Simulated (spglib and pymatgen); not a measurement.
This cell was written in a non-standard basis with a shifted origin.

```xyz
12
Lattice="-4.6206 -8.3724 2.7763 -1.0655 5.9390 -4.6008 6.2557 6.5751 -5.4751" Properties=species:S:1:pos:R:3 pbc="T T T"
Mn    -1.6947     2.9336    -3.0235
Mn     0.9658    -0.3738    -1.6521
Mn    -1.4721    -3.8485    -0.8151
Mn    -4.1326    -0.5411    -2.1865
P      2.0744     6.0617    -5.2663
P     -0.6206     1.3958    -1.3486
P     -2.6587    -4.3078     1.2151
P     -0.5081     3.3929    -5.0536
Zr    -1.6169    -0.9737    -0.3742
Zr    -4.3025    -3.0681    -0.6065
Zr    -1.5499     0.0588    -3.4644
Zr     1.1357     2.1532    -3.2321
```

Question: Determine the space group and list the independent atoms.

Answer: Orthorhombic, point group mmm, Pearson symbol oP12; the primitive cell holds 12 atoms. Sites, in one of the equivalent choices of origin:

Space group Pnma (No. 62); a = 6.4484 Å, b = 3.6314 Å, c = 7.5877 Å, α = 90.00°, β = 90.00°, γ = 90.00°

```tsv
atom	site	symmetry	x	y	z
Zr	4c	.m.	0.0330	0.2500	0.3239
Mn	4c	.m.	0.1348	0.2500	0.9401
P	4c	.m.	0.2349	0.7500	0.1278
```

The structure is the DFT-relaxed one (GGA, GGA+U or r2SCAN) of Materials Project entry mp-20147. Analysis: spglib and pymatgen, 0.01 Å.
